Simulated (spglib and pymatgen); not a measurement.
**Er4MgCo: one structure**

```yaml
crystal:
  lattice:
    - [0.00000, 6.68114, 6.68114]
    - [6.68114, 0.00000, 6.68114]
    - [6.68114, 6.68114, 0.00000]
  atoms:
    - { symbol: Er, position: [0.15660, 0.53020, 0.15660] }
    - { symbol: Er, position: [0.15660, 0.15660, 0.53020] }
    - { symbol: Er, position: [0.15660, 0.15660, 0.15660] }
    - { symbol: Er, position: [0.53020, 0.15660, 0.15660] }
    - { symbol: Er, position: [0.31389, 0.68611, 0.68611] }
    - { symbol: Er, position: [0.31389, 0.31389, 0.68611] }
    - { symbol: Er, position: [0.68611, 0.31389, 0.31389] }
    - { symbol: Er, position: [0.68611, 0.68611, 0.31389] }
    - { symbol: Er, position: [0.68611, 0.31389, 0.68611] }
    - { symbol: Er, position: [0.31389, 0.68611, 0.31389] }
    - { symbol: Er, position: [0.93787, 0.56213, 0.56213] }
    - { symbol: Er, position: [0.93787, 0.93787, 0.56213] }
    - { symbol: Er, position: [0.56213, 0.93787, 0.93787] }
    - { symbol: Er, position: [0.56213, 0.56213, 0.93787] }
    - { symbol: Er, position: [0.56213, 0.93787, 0.56213] }
    - { symbol: Er, position: [0.93787, 0.56213, 0.93787] }
    - { symbol: Mg, position: [0.92144, 0.23568, 0.92144] }
    - { symbol: Mg, position: [0.92144, 0.92144, 0.23568] }
    - { symbol: Mg, position: [0.92144, 0.92144, 0.92144] }
    - { symbol: Mg, position: [0.23568, 0.92144, 0.92144] }
    - { symbol: Co, position: [0.35958, 0.92126, 0.35958] }
    - { symbol: Co, position: [0.35958, 0.35958, 0.92126] }
    - { symbol: Co, position: [0.35958, 0.35958, 0.35958] }
    - { symbol: Co, position: [0.92126, 0.35958, 0.35958] }
```

Task: Give it as an XYZ file.

Result: 
```xyz
24
Lattice="0.0000 6.6811 6.6811 6.6811 0.0000 6.6811 6.6811 6.6811 0.0000" Properties=species:S:1:pos:R:3 pbc="T T T"
Er     4.5886     2.0925     4.5886
Er     4.5886     4.5886     2.0925
Er     2.0925     2.0925     2.0925
Er     2.0925     4.5886     4.5886
Er     9.1680     6.6811     6.6811
Er     6.6811     6.6811     4.1943
Er     4.1943     6.6811     6.6811
Er     6.6811     6.6811     9.1680
Er     6.6811     9.1680     6.6811
Er     6.6811     4.1943     6.6811
Er     7.5113    10.0217    10.0217
Er    10.0217    10.0217    12.5321
Er    12.5321    10.0217    10.0217
Er    10.0217    10.0217     7.5113
Er    10.0217     7.5113    10.0217
Er    10.0217    12.5321    10.0217
Mg     7.7309    12.3125     7.7309
Mg     7.7309     7.7309    12.3125
Mg    12.3125    12.3125    12.3125
Mg    12.3125     7.7309     7.7309
Co     8.5575     4.8048     8.5575
Co     8.5575     8.5575     4.8048
Co     4.8048     4.8048     4.8048
Co     4.8048     8.5575     8.5575
```

Structure: Materials Project mp-1212959, relaxed with DFT. (spglib and pymatgen; tolerance 0.01 Å.)
